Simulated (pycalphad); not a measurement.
Computed with pycalphad from the COST 507 light-alloy database (1999), at 1 atm. These are 1990s assessments: newer ones move some temperatures and phases. Kinetics are ignored, which matters at the lower temperatures.

Molar enthalpy of Al-26.11W (wt.%) in equilibrium (SER reference):

```tsv
T (°C)	H (kJ/mol)	phases
1577	57.06	liquid
1502	54.68	liquid
1427	52.30	liquid
1352	49.93	liquid
1277	47.56	liquid
1252	46.76	liquid
1202	43.26	liquid + AL4W
1127	39.51	liquid + AL4W
1052	36.48	liquid + AL4W
977	33.74	liquid + AL4W
902	31.17	liquid + AL4W
802	27.29	liquid + AL5W
727	24.86	liquid + AL5W
652	14.69	AL12W + fcc
627	13.86	AL12W + fcc
577	12.25	AL12W + fcc
502	9.94	AL12W + fcc
427	7.71	AL12W + fcc
352	5.56	AL12W + fcc
277	3.47	AL12W + fcc
```

Cooling from 1252 °C to 652 °C, across the freezing range, releases 32.1 kJ/mol, or 924 J/g. The slope is 32 J/(mol K) in the liquid and 33 J/(mol K) just below the solidus, where it includes any heat of precipitation. Liquidus 1250 °C, solidus 660 °C. Changes were sought between steps of 25 K, so a narrower field can be missed.

Database names, with the compositions (at.%) that they take in these runs: AL4W: Al 80 W 20; AL5W: Al 83 W 17; AL12W: Al 92 W 8.
